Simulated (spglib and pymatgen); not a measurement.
Space group Pnma (No. 62); a = 13.763 Å, b = 9.454 Å, c = 8.644 Å, α = β = γ = 90.00°

| atom | site | symmetry | x | y | z |
|---|---|---|---|---|---|
| Rb | 8d | 1 | 0.1709 | 0.0062 | 0.9396 |
| Ce | 4c | .m. | 0.0057 | 0.2500 | 0.4247 |
| Br | 4c | .m. | 0.1816 | 0.2500 | 0.6173 |
| Br | 8d | 1 | 0.0712 | 0.5450 | 0.3306 |
| Br | 4c | .m. | 0.0092 | 0.2500 | 0.0802 |
| Br | 4c | .m. | 0.2973 | 0.2500 | 0.1569 |

### Question
Expand the sites to the full conventional cell.

### Answer
32 atoms, in fractional coordinates:

```
atom       x       y       z
----  ------  ------  ------
Rb    0.1709  0.0062  0.9396
Rb    0.1709  0.4938  0.9396
Rb    0.3291  0.5062  0.4396
Rb    0.3291  0.9938  0.4396
Rb    0.6709  0.0062  0.5604
Rb    0.6709  0.4938  0.5604
Rb    0.8291  0.5062  0.0604
Rb    0.8291  0.9938  0.0604
Ce    0.0057  0.2500  0.4247
Ce    0.4943  0.7500  0.9247
Ce    0.5057  0.2500  0.0753
Ce    0.9943  0.7500  0.5753
Br    0.1816  0.2500  0.6173
Br    0.3184  0.7500  0.1173
Br    0.6816  0.2500  0.8827
Br    0.8184  0.7500  0.3827
Br    0.0712  0.5450  0.3306
Br    0.0712  0.9550  0.3306
Br    0.4288  0.0450  0.8306
Br    0.4288  0.4550  0.8306
Br    0.5712  0.5450  0.1694
Br    0.5712  0.9550  0.1694
Br    0.9288  0.0450  0.6694
Br    0.9288  0.4550  0.6694
Br    0.0092  0.2500  0.0802
Br    0.4908  0.7500  0.5802
Br    0.5092  0.2500  0.4198
Br    0.9908  0.7500  0.9198
Br    0.2027  0.7500  0.6569
Br    0.2973  0.2500  0.1569
Br    0.7027  0.7500  0.8431
Br    0.7973  0.2500  0.3431
```

The structure is the DFT-relaxed one (GGA, GGA+U or r2SCAN) of Materials Project entry mp-1209654. (spglib and pymatgen; tolerance 0.01 Å.)
